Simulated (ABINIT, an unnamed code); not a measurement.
Planning a run of ABINIT 10.8.3 on NaHF2 (R-3m). The input:

```
acell 3*1.0 Angstrom
rprim 
  1.737000000015 1.002857417591 4.583333333300
  -1.737000000015 1.002857417591 4.583333333300
  -0.000000000000 -2.005714835182 4.583333333300
ntypat 3
znucl 11 1 9
natom 4
typat 1 2 3 3
xred 
  0.000000000000 0.000000000000 0.000000000000
  0.500000000000 0.500000000000 0.500000000000
  0.417600000000 0.417600000000 0.417600000000
  0.582400000000 0.582400000000 0.582400000000
pp_dirpath "pseudos"
pseudos "Na.upf, H.upf, F.upf"
ecut 38
iscf -2
irdden 1
kptopt 0
nkpt 59
kpt 
  0.00000000 0.00000000 0.00000000
  0.06250000 0.06250000 0.06250000
  0.12500000 0.12500000 0.12500000
  0.18750000 0.18750000 0.18750000
  0.25000000 0.25000000 0.25000000
  0.31250000 0.31250000 0.31250000
  0.37500000 0.37500000 0.37500000
  0.43750000 0.43750000 0.43750000
  0.50000000 0.50000000 0.50000000
  0.53767702 0.46232298 0.50000000
  0.57535404 0.42464596 0.50000000
  0.61303106 0.38696894 0.50000000
  0.65070808 0.34929192 0.50000000
  0.68838511 0.31161489 0.50000000
  0.72606213 0.27393787 0.50000000
  0.76373915 0.23626085 0.50000000
  0.80141617 0.19858383 0.50000000
  0.50000000 -0.19858383 0.19858383
  0.50000000 -0.17376085 0.17376085
  0.50000000 -0.14893787 0.14893787
  0.50000000 -0.12411489 0.12411489
  0.50000000 -0.09929191 0.09929191
  0.50000000 -0.07446894 0.07446894
  0.50000000 -0.04964596 0.04964596
  0.50000000 -0.02482298 0.02482298
  0.50000000 0.00000000 0.00000000
  0.43750000 0.00000000 0.00000000
  0.37500000 0.00000000 0.00000000
  0.31250000 0.00000000 0.00000000
  0.25000000 0.00000000 0.00000000
  0.18750000 0.00000000 0.00000000
  0.12500000 0.00000000 0.00000000
  0.06250000 0.00000000 0.00000000
  0.00000000 0.00000000 0.00000000
  0.04366149 -0.04366149 0.00000000
  0.08732298 -0.08732298 0.00000000
  0.13098447 -0.13098447 0.00000000
  0.17464595 -0.17464595 0.00000000
  0.21830744 -0.21830744 0.00000000
  0.26196893 -0.26196893 0.00000000
  0.30563042 -0.30563042 0.00000000
  0.34929191 -0.34929191 -0.00000000
  0.65070809 0.00000000 0.34929191
  0.63186958 0.00000000 0.36813042
  0.61303107 0.00000000 0.38696893
  0.59419256 0.00000000 0.40580744
  0.57535404 0.00000000 0.42464596
  0.55651553 0.00000000 0.44348447
  0.53767702 0.00000000 0.46232298
  0.51883851 0.00000000 0.48116149
  0.50000000 0.00000000 0.50000000
  0.43750000 0.00000000 0.43750000
  0.37500000 0.00000000 0.37500000
  0.31250000 0.00000000 0.31250000
  0.25000000 0.00000000 0.25000000
  0.18750000 0.00000000 0.18750000
  0.12500000 0.00000000 0.12500000
  0.06250000 0.00000000 0.06250000
  0.00000000 0.00000000 0.00000000
istwfk *1
nband 19
nbdbuf 2
tolwfr 1e-08
nstep 40
prtwf 0
prtvol 0
indata_prefix "in"
outdata_prefix "out"
tmpdata_prefix "tmp"
```

```sh
OMP_NUM_THREADS=1 mpirun -n 4 abinit run.abi > log
```

Question: How long will it take on 4 MPI ranks of Intel Xeon 6975P-C (Granite Rapids), shared host, and how much memory?

It took 17 s; on shared hardware allow 8.4 s to 34 s. Peak host memory was 0.39 GiB.

[Paths, hosts, dates, memory and timing lines, banners, echoed tables and standing remarks are left out of the program output.]

[Logs are printed without paths, hosts, clocks, repeated set-up lines and the standing remarks that a program may print on its own settings, such as how far it seeks lower states.]

[Runs of the session that timed out or met a known fault of the program may be left out.]

[Hosts, paths, dates, database ids (printed as entryN), source tags and the programs' standing remarks are cut or masked in the printed files.]

[G0W0 gaps are taken among the corrected bands and points alone; a level outside them can change the order at an edge.]

[Where the unnamed code stands beside ABINIT at settings called matched, ABINIT's density can come from a denser mesh and the files from another edition; pairs whose starting gaps differed by over 0.03 eV were left out, so agreement reads better than it is.]
